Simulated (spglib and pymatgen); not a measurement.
Space group Cmmm (No. 65); a = 3.758 Å, b = 40.291 Å, c = 3.746 Å, α = β = γ = 90.00°

```tsv
atom	site	symmetry	x	y	z
Nb	4j	m2m	0.5000	0.3919	0.5000
Nb	4i	m2m	0.0000	0.2840	0.0000
Nb	2b	mmm	0.0000	0.5000	0.0000
Ga	4j	m2m	0.5000	0.0546	0.5000
Ga	4j	m2m	0.5000	0.1641	0.5000
Ga	4j	m2m	0.5000	0.2716	0.5000
Ga	2d	mmm	0.5000	0.5000	0.5000
Ga	4i	m2m	0.0000	0.0544	0.0000
Ga	4i	m2m	0.0000	0.1645	0.0000
Ga	4i	m2m	0.0000	0.3884	0.0000
```

Question: How many optical modes are there at Γ, of which symmetry, and which show in IR and Raman spectra?

Answer: Point group mmm, 18 atoms in the primitive cell, 54 modes. Γ = 8Ag + 8B1g + 8B3g + 10B1u + 10B2u + 10B3u. Acoustic: B1u + B2u + B3u. IR active: 9B1u + 9B2u + 9B3u. Raman active: 8Ag + 8B1g + 8B3g. Silent: none. (Labels as in phonopy's character tables, standard setting.)

Question: Can this crystal be polar, piezoelectric or chiral, and how many independent tensor components has it?

Answer: 
```
Property                                                                                Value
------------------------  -------------------------------------------------------------------
Point group                                                                               mmm
Centre of inversion                                                                       yes
Chiral (Sohncke) group                                                                     no
Spontaneous polarisation                                                            forbidden
Dielectric tensor                                       3 independent; non-zero ε11, ε22, ε33
Piezoelectric tensor                                                                 all zero
Elastic tensor            9 independent; non-zero C11, C12, C13, C22, C23, C33, C44, C55, C66
```

(Cartesian frame: a along x, b in the xy plane; Voigt indices.)

Coordinates from mp-1072 of the Materials Project (computed, not measured). (spglib and pymatgen; tolerance 0.01 Å.)
